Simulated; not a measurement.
Isomers of C3H7B, B3LYP-D3(BJ)/def2-TZVP minima from an xTB search, which can miss the lowest.
Isomer 1, SMILES C=CBC (charge 0, multiplicity 1):
```xyz
11

C     -2.1162     0.1268     0.2148
C     -0.8403     0.5314     0.2568
B      0.3313    -0.4725     0.2508
C      1.8355    -0.0592     0.2988
H     -2.3626    -0.9289     0.1749
H     -2.9547     0.8162     0.2181
H     -0.6533     1.6036     0.2957
H      0.0521    -1.6377     0.2066
H      2.3641    -0.4700    -0.5701
H      2.3237    -0.5256     1.1632
H      2.0203     1.0159     0.3376
```
Isomer 2, SMILES BCC=C (charge 0, multiplicity 1):
```xyz
11

B      1.67804     0.72596    -0.07983
C      0.56423    -0.32819    -0.33695
C     -0.66703    -0.24471     0.50896
C     -1.90865    -0.17459     0.04566
H      2.51443     0.92612    -0.90652
H      1.75584     1.29041     0.96877
H      0.31922    -0.44346    -1.39630
H      1.12340    -1.25343    -0.07989
H     -0.50187    -0.21122     1.58274
H     -2.75775    -0.08915     0.71112
H     -2.11986    -0.19773    -1.01778
```

Cores are frozen in the correlated methods. MP2 and its Hartree–Fock in cc-pVQZ are density fitted.

The values were computed with Gaussian orbitals. Each number belongs to the level named beside it.

The energy of isomer 2 above isomer 1 is E(isomer 2) − E(isomer 1). Total energies (hartree):

| level | isomer 2 | isomer 1 |
|---|---|---|
| HF/cc-pVTZ | -142.3690494 | -142.3926063 |
| MP2/cc-pVTZ | -142.9704452 | -142.9949319 |
| HF/cc-pVQZ | -142.3782207 | -142.4016389 |
| MP2/cc-pVQZ | -143.0168629 | -143.0411241 |
| CCSD(T)/cc-pVTZ | -143.0419202 | -143.0662847 |

Task: Work out the energy of isomer 2 above isomer 1 at the basis-set limit: extrapolate the MP2 correlation part as X⁻³, take Hartree–Fock from the larger set, and add the CCSD(T) − MP2 difference of cc-pVTZ.

Result: 
1. Differences (1 hartree = 627.509 kcal/mol): HF/cc-pVTZ 14.782; MP2/cc-pVTZ 15.366; HF/cc-pVQZ 14.695; MP2/cc-pVQZ 15.224; CCSD(T)/cc-pVTZ 15.289.
2. Correlation parts, MP2 less HF: 0.583 in cc-pVTZ (X = 3), 0.529 in cc-pVQZ (X = 4).
3. Limit (4³·(0.529) − 3³·(0.583))/(4³ − 3³) = 0.489; with HF/cc-pVQZ it gives 15.184.
4. CCSD(T) less MP2 in cc-pVTZ: -0.077.
Result: 15.11 kcal/mol, against 15.37 at MP2/cc-pVTZ. It is an estimate of this method's limit, not of the exact value.
